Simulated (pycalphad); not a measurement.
An equivalent pycalphad script:

```python
from pycalphad import Database, equilibrium, calculate, variables as v
import numpy as np
db = Database('COST507.tdb')
comps = ['TI', 'TA', 'VA']
phases = ['BCC_A2', 'HCP_A3', 'LIQUID']
eq = equilibrium(db, comps, phases, {v.X('TA'): 0.0802, v.T: np.arange(2850, 499, -40), v.P: 101325, v.N: 1}, output=['HM', 'SM'])
```

Source of the numbers: pycalphad with the COST 507 light-alloy database (1999); pressure 1 atm. The data set is of 1999 and partly superseded. Phase fractions are per mole of atoms. Diffusion is slow at the low end, where real alloys seldom reach equilibrium.

Results at three of the temperatures:

```
T = 2650.00 K, P = 101325 Pa, N = 1 mol of atoms
G = -200882 J/mol, H = 103456 J/mol, S = 114.84 J/(mol K)  (SER reference)
chemical potentials (J/mol): Ti -196861, Ta -246991
phase             fraction      x(Ti)      x(Ta)
LIQUID              1.0000     0.9198     0.0802
```

```
T = 1810.00 K, P = 101325 Pa, N = 1 mol of atoms
G = -112789 J/mol, H = 51339 J/mol, S = 90.68 J/(mol K)  (SER reference)
chemical potentials (J/mol): Ti -109702, Ta -148192
phase             fraction      x(Ti)      x(Ta)
BCC_A2              1.0000     0.9198     0.0802
```

```
T = 690.00 K, P = 101325 Pa, N = 1 mol of atoms
G = -26969 J/mol, H = 11411 J/mol, S = 55.62 J/(mol K)  (SER reference)
chemical potentials (J/mol): Ti -26324, Ta -34372
phase             fraction      x(Ti)      x(Ta)
HCP_A3              0.9235     0.9811     0.0189
BCC_A2              0.0765     0.1796     0.8204
```

Changes of the phase set, refined by bisection:

| T (K) | phases above | phases below |
|---|---|---|
| 2039.7 | liquid | bcc + liquid |
| 2004.1 | bcc + liquid | bcc |
| 1047.5 | bcc | bcc + hcp |

BCC_A2 is bcc; HCP_A3 is hcp.
